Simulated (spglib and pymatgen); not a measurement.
## YbSi2Ni: a form to analyse

Space group Cmcm (No. 63); a = 4.075 Å, b = 16.884 Å, c = 3.843 Å, α = 90.00°, β = 90.00°, γ = 90.00°

| atom | site | symmetry | x | y | z |
|---|---|---|---|---|---|
| Yb | 4c | m2m | 0.0000 | 0.1099 | 0.2500 |
| Si | 4c | m2m | 0.0000 | 0.4596 | 0.2500 |
| Si | 4c | m2m | 0.0000 | 0.2483 | 0.7500 |
| Ni | 4c | m2m | 0.0000 | 0.3244 | 0.2500 |

Q: List the spots of the zero-order Laue zone for the beam along [210].

A: one of each Friedel pair, out to 0.95 1/Å (kinematic intensities, thin crystal, no double diffraction; above 0.5 % of the strongest):

```tsv
hkl	g (1/Å)	d (Å)	I (%)
002	0.520	1.921	100
2 -4 0	0.545	1.835	5.7
2 -4 1	0.604	1.656	5.8
2 -4 -1	0.604	1.656	5.8
2 -4 2	0.754	1.327	4.3
2 -4 -2	0.754	1.327	4.3
2 -4 3	0.952	1.050	2.7
2 -4 -3	0.952	1.050	2.7
```

The structure is the DFT-relaxed one (GGA, GGA+U or r2SCAN) of Materials Project entry mp-972406. (spglib and pymatgen; tolerance 0.01 Å.)
